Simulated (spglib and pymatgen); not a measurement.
An unreduced description of a crystal follows.

```cif
data_Ge4Ni4Y4
_chemical_formula_sum 'Ge4 Ni4 Y4'
_space_group_name_H-M_alt 'P 1'
_space_group_IT_number 1
_cell_length_a 6.92176
_cell_length_b 8.38398
_cell_length_c 8.09930
_cell_angle_alpha 105.099
_cell_angle_beta 148.717
_cell_angle_gamma 90.000
loop_
_space_group_symop_operation_xyz
  'x, y, z'
loop_
_atom_site_label
_atom_site_type_symbol
_atom_site_fract_x
_atom_site_fract_y
_atom_site_fract_z
_atom_site_occupancy
Ge1 Ge 0.39091 0.20559 0.14082 1
Ge2 Ge 0.28613 0.70559 0.14082 1
Ge3 Ge 0.56815 0.88283 0.81806 1
Ge4 Ge 0.46337 0.38283 0.81806 1
Ni1 Ni 0.94919 0.87491 0.81014 1
Ni2 Ni 0.06649 0.37491 0.81014 1
Ni3 Ni 0.78779 0.21351 0.14874 1
Ni4 Ni 0.90509 0.71351 0.14874 1
Y1 Y 0.96229 0.58698 0.52221 1
Y2 Y 0.47753 0.08698 0.52221 1
Y3 Y 0.37675 0.50144 0.43667 1
Y4 Y 0.89199 0.00144 0.43667 1
```

**Question.** Determine the space group and list the independent atoms.

**Answer.** Orthorhombic, point group mmm, Pearson symbol oP12; the primitive cell holds 12 atoms. Sites, in one of the equivalent choices of origin:

Space group Pnma (No. 62); a = 6.9218 Å, b = 4.2057 Å, c = 7.2528 Å, α = β = γ = 90.00°

```tsv
atom	site	symmetry	x	y	z
Y	4c	.m.	0.0076	0.2500	0.2928
Ni	4c	.m.	0.1914	0.7500	0.0807
Ge	4c	.m.	0.1976	0.2500	0.9114
```

Structure: Materials Project mp-1103655, relaxed with DFT. Analysis: spglib and pymatgen, 0.01 Å.
